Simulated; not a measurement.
CH$_{5}$NSe (SMILES C[Se]N), singlet, geometry from GFN2-xTB, atoms displaced at random by about 0.03 Å a coordinate; HF/STO-3G, gradient.

The input:
Input for the program:
```yaml
crystal:
  periodic: [false, false, false]
  atoms:
    - {symbol: Se, position_ang: [0.18450440, -0.06226417, 0.40476569]}
    - {symbol: C, position_ang: [0.10022057, 1.57556622, -0.65494008]}
    - {symbol: H, position_ang: [-0.92329953, 1.86310945, -0.82206338]}
    - {symbol: H, position_ang: [0.60133779, 1.38884144, -1.65098364]}
    - {symbol: H, position_ang: [0.68672270, 2.34695763, -0.11449987]}
    - {symbol: N, position_ang: [-0.75470403, -1.37231232, -0.69949531]}
    - {symbol: H, position_ang: [-0.33143776, -1.39761214, -1.52505497]}
    - {symbol: H, position_ang: [-1.70307085, -0.96557202, -0.84608186]}
basis:
  gaussian:
    orbitals: STO-3G
hamiltonian:
  xc: hf
output: {forces: true}
```

It wrote (shortened):

```
Functional definition: HF
386 factors; integrals over basis functions are off by at most 2.5e-5 eV
mean field evaluation 1: about -67144.8318 eV, gradient 1.4e1 eV
mean field evaluation 2: about -67144.9253 eV, gradient 1.4e1 eV
mean field evaluation 4: about -67145.7990 eV, gradient 1.1e0 eV
mean field evaluation 8: about -67145.8072 eV, gradient 1.5e-2 eV
mean field -67145.80718058 eV, -2467.5629008236 hartree, gradient 5.0e-5 eV, S^2 0.000000; 0 other end points of the search recorded, 0 dependent functions left out
the calculation of the forces begins
reference -67145.80718058 eV, -2467.5629008236 hartree; 26, 26 occupied and 7, 7 virtual orbitals, 386 factors
Total energy: -67145.80718058 eV, -2467.5629008236 hartree
Atom 0 at     0.184504    -0.062264     0.404766 Å, force    -0.738903    -1.403135    -0.826298 eV/Å
Atom 1 at     0.100221     1.575566    -0.654940 Å, force     1.862655    -1.114274    -1.267094 eV/Å
Atom 2 at    -0.923300     1.863109    -0.822063 Å, force    -0.299527     0.548052    -0.001347 eV/Å
Atom 3 at     0.601338     1.388841    -1.650984 Å, force    -0.897987     0.573931     1.537400 eV/Å
Atom 4 at     0.686723     2.346958    -0.114500 Å, force    -0.893968    -0.645871    -0.513226 eV/Å
Atom 5 at    -0.754704    -1.372312    -0.699495 Å, force    -2.994937     2.643559     8.459478 eV/Å
Atom 6 at    -0.331438    -1.397612    -1.525055 Å, force     3.508579    -0.153308    -7.160207 eV/Å
Atom 7 at    -1.703071    -0.965572    -0.846082 Å, force     0.454088    -0.448954    -0.228706 eV/Å
Dipole moment:    -0.112063     0.400449    -0.445960 e Å
```
